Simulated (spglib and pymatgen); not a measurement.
**K4Ba2SnBi4 in Cm**

Space group Cm (No. 8); a = 19.7441 Å, b = 11.4984 Å, c = 8.5127 Å, α = 90.00°, β = 91.10°, γ = 90.00°

```tsv
atom	site	symmetry	x	y	z
K	4b	1	0.2388	0.2845	0.6276
K	4b	1	0.4241	0.2846	0.8118
K	2a	m	0.1501	0.0000	0.7950
K	4b	1	0.0730	0.2149	0.3240
K	2a	m	0.3521	0.5000	0.3495
Ba	2a	m	0.0230	0.5000	0.6292
Ba	4b	1	0.2602	0.2236	0.1275
Ba	2a	m	0.4827	0.0000	0.1295
Sn	2a	m	0.3329	0.0000	0.5075
Sn	2a	m	0.1654	0.5000	0.0022
Bi	4b	1	0.0942	0.2867	0.9001
Bi	2a	m	0.3084	0.5000	0.9199
Bi	4b	1	0.4059	0.2071	0.3964
Bi	2a	m	0.1945	0.0000	0.3820
Bi	2a	m	0.3368	0.0000	0.8588
Bi	2a	m	0.1624	0.5000	0.3490
```

List all atoms of the conventional cell.

44 atoms, in fractional coordinates:

```csv
atom,x,y,z
K,0.2388,0.2845,0.6276
K,0.2388,0.7155,0.6276
K,0.7388,0.2155,0.6276
K,0.7388,0.7845,0.6276
K,0.4241,0.2846,0.8118
K,0.4241,0.7154,0.8118
K,0.9241,0.2154,0.8118
K,0.9241,0.7846,0.8118
K,0.1501,0.0000,0.7950
K,0.6501,0.5000,0.7950
K,0.0730,0.2149,0.3240
K,0.0730,0.7851,0.3240
K,0.5730,0.2851,0.3240
K,0.5730,0.7149,0.3240
K,0.3521,0.5000,0.3495
K,0.8521,0.0000,0.3495
Ba,0.0230,0.5000,0.6292
Ba,0.5230,0.0000,0.6292
Ba,0.2602,0.2236,0.1275
Ba,0.2602,0.7764,0.1275
Ba,0.7602,0.2764,0.1275
Ba,0.7602,0.7236,0.1275
Ba,0.4827,0.0000,0.1295
Ba,0.9827,0.5000,0.1295
Sn,0.3329,0.0000,0.5075
Sn,0.8329,0.5000,0.5075
Sn,0.1654,0.5000,0.0022
Sn,0.6654,0.0000,0.0022
Bi,0.0942,0.2867,0.9001
Bi,0.0942,0.7133,0.9001
Bi,0.5942,0.2133,0.9001
Bi,0.5942,0.7867,0.9001
Bi,0.3084,0.5000,0.9199
Bi,0.8084,0.0000,0.9199
Bi,0.4059,0.2071,0.3964
Bi,0.4059,0.7929,0.3964
Bi,0.9059,0.2929,0.3964
Bi,0.9059,0.7071,0.3964
Bi,0.1945,0.0000,0.3820
Bi,0.6945,0.5000,0.3820
Bi,0.3368,0.0000,0.8588
Bi,0.8368,0.5000,0.8588
Bi,0.1624,0.5000,0.3490
Bi,0.6624,0.0000,0.3490
```

Coordinates from mp-1224198 of the Materials Project (computed, not measured). By spglib and pymatgen, symprec 0.01 Å.
